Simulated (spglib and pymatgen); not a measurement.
V3Ru in Fm-3m

Space group Fm-3m (No. 225); a = 5.953 Å, b = 5.953 Å, c = 5.953 Å, α = 90.00°, β = 90.00°, γ = 90.00°

```csv
atom,site,symmetry,x,y,z
V,8c,-43m,0.2500,0.2500,0.2500
V,4b,m-3m,0.5000,0.5000,0.5000
Ru,4a,m-3m,0.0000,0.0000,0.0000
```

Q: Expand the sites to the full conventional cell.

A: 16 atoms, in fractional coordinates:

```
atom       x       y       z
----  ------  ------  ------
V     0.2500  0.2500  0.2500
V     0.2500  0.2500  0.7500
V     0.2500  0.7500  0.2500
V     0.2500  0.7500  0.7500
V     0.7500  0.2500  0.2500
V     0.7500  0.2500  0.7500
V     0.7500  0.7500  0.2500
V     0.7500  0.7500  0.7500
V     0.0000  0.0000  0.5000
V     0.0000  0.5000  0.0000
V     0.5000  0.0000  0.0000
V     0.5000  0.5000  0.5000
Ru    0.0000  0.0000  0.0000
Ru    0.0000  0.5000  0.5000
Ru    0.5000  0.0000  0.5000
Ru    0.5000  0.5000  0.0000
```

Structure: Materials Project mp-865382, relaxed with DFT. By spglib and pymatgen, symprec 0.01 Å.
